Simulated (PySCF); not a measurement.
Gas-phase reaction: H₂BNH₂ + 2 BCl₃.NH₃ ⇌ 3 BCl₂ + 3 N + 5 H₂

Energies from PySCF, thermal terms from the rigid-rotor harmonic-oscillator model, ideal gas at 1 bar. † marks an energy on the PBE0/def2-TZVP geometry and frequencies. MP2 and CCSD(T) freeze the core. Open shells (unrestricted): BCl₂ (multiplicity 2), N (multiplicity 4); the rest are closed-shell singlets. Adducts (BCl₃.NH₃) have no counterpoise correction, and HF, PBE, BLYP, B3LYP and PBE0 lack dispersion. H₂BNH₂, BCl₃.NH₃: computed as isolated molecules; such fragments, hydroxides, amides, oligomers or adducts are transient or little studied in the gas. MP2 isn't extrapolated to the basis-set limit. CCSD(T) isn't extrapolated to the basis-set limit.

PBE/def2-TZVP† gives ΔH°(298 K) = 2556 kJ.

Q: What do MP2/def2-TZVPP†, CCSD(T)/def2-SVP†, BLYP/def2-TZVP† give?

A: MP2/def2-TZVPP†: 2517 kJ; CCSD(T)/def2-SVP†: 2332 kJ; BLYP/def2-TZVP†: 2390 kJ. For scale, ΔH°(298 K) is 2556 kJ at this level, 2558 kJ at ωB97M-V/def2-TZVP†, and runs from 1538 to 3547 kJ over the 20 levels computed.
